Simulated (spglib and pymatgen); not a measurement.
Space group Cmcm (No. 63); a = 4.100 Å, b = 16.703 Å, c = 4.106 Å, α = β = γ = 90.00°

| atom | site | symmetry | x | y | z |
|---|---|---|---|---|---|
| Y | 4c | m2m | 0.0000 | 0.1082 | 0.2500 |
| Ni | 4c | m2m | 0.0000 | 0.3210 | 0.2500 |
| Ge | 4c | m2m | 0.0000 | 0.4577 | 0.2500 |
| Ge | 4c | m2m | 0.0000 | 0.7493 | 0.2500 |

**Question.** Decompose the zone-centre vibrations into irreducible representations and say which are IR or Raman active.

**Answer.** Point group mmm, 8 atoms in the primitive cell, 24 modes. Γ = 4Ag + 4B1g + 4B3g + 4B1u + 4B2u + 4B3u. Acoustic: B1u + B2u + B3u. IR active: 3B1u + 3B2u + 3B3u. Raman active: 4Ag + 4B1g + 4B3g. Silent: none. (Labels as in phonopy's character tables, standard setting.)

Coordinates from mp-1079802 of the Materials Project (computed, not measured). Worked out with spglib and pymatgen to 0.01 Å.
